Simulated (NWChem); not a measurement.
Species: C3H6OSi; SMILES CC1=CO[SiH2]1

```xyz
11

C      0.1983    -2.2347     0.0000
C     -0.0099    -0.7553     0.0000
C     -1.1485    -0.0300     0.0000
O     -0.8781     1.3430     0.0000
Si     0.7997     0.9134     0.0000
H      0.7630    -2.5667    -0.8812
H      0.7630    -2.5667     0.8812
H     -0.7587    -2.7714     0.0000
H     -2.2011    -0.3143     0.0000
H      1.5115     1.4033    -1.2097
H      1.5115     1.4033     1.2097
```
Atoms are numbered in this order, from 1.

Results from NWChem. The geometry was optimised at B3LYP/6-31G* (spherical d). B3LYP is NWChem's, with the RPA form of VWN correlation.

Problem. Order these runs by computing time, cheapest first, and give rough ratios: B3LYP/def2-SVP; B3LYP/pcseg-2; B3LYP/STO-3G.

Solution. B3LYP/STO-3G (1), B3LYP/def2-SVP (3), B3LYP/pcseg-2 (10). Ratios are rough, from one shared machine; the cheapest took around 5 core-seconds (rough). What differs between the cheapest and the dearest: highest occupied level (eV) -3.04 → -6.42; orbital gap (eV) 6.75 → 5.79; dipole (D) 1.27 → 1.75.
